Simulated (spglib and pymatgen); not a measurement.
Film: Ti5Al2C3, R-3m, hexagonal axes (No. 166), a = b = 3.0731 Å, c = 48.6188 Å, α = β = 90.00°, γ = 120.00°.

Substrate: SrTiO3, Pm-3m (No. 221), a = b = c = 3.9127 Å, α = β = γ = 90.00°; face (111).

Task: Find a small coincidence cell for low-index faces of Ti5Al2C3 on SrTiO3 (111), and its misfit.

Result: This is not unique; one that fits is lattice matching after Zur and McGill, cells up to 250 Å², about 3 % in length and 1 % in angle, strain as put on the film; geometry alone, chemistry at the interface ignored.

| film face | film meshes | substrate meshes | area (Å²) | side 1 (Å) | side 2 (Å) | angle (°) | strain 1 (%) | strain 2 (%) |
|---|---|---|---|---|---|---|---|---|
| (001) | 13 | 4 | 106.1 | 11.07 | 11.07 | 60.0 | -0.1 | -0.1 |
| (100) | none | – | – | – | – | – | – | – |
| (110) | none | – | – | – | – | – | – | – |
| (012) | none | – | – | – | – | – | – | – |

SrTiO3: Coordinates from mp-5229 of the Materials Project (computed, not measured).

The structure is the DFT-relaxed one (GGA, GGA+U or r2SCAN) of Materials Project entry mp-1079706. Worked out with spglib and pymatgen to 0.01 Å.
